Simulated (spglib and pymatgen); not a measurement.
Sm(CoSi)₂: tetragonal, a = 3.8931 Å, b = 3.8931 Å, c = 9.8465 Å, α = 90.00°, β = 90.00°, γ = 90.00°.

Compute d for (310) and (-2 3 0) and their interplanar angle.

d(310) = 1.231 Å, d(-2 3 0) = 1.080 Å, angle between normals 105.3°; both lie in the zone [001].

Give the spacings of the planes (3 -2 0) and (-2 2 3) and the angle between them.

d(3 -2 0) = 1.080 Å, d(-2 2 3) = 1.269 Å, angle between normals 154.7°; both lie in the zone [-6 -9 2].

Give the spacings of the planes (2 -1 3) and (1 -1 0) and the angle between them.

d(2 -1 3) = 1.538 Å, d(1 -1 0) = 2.753 Å, angle between normals 33.1°; both lie in the zone [3 3 -1].

Structure: Materials Project mp-15968, relaxed with DFT. (spglib and pymatgen; tolerance 0.01 Å.)
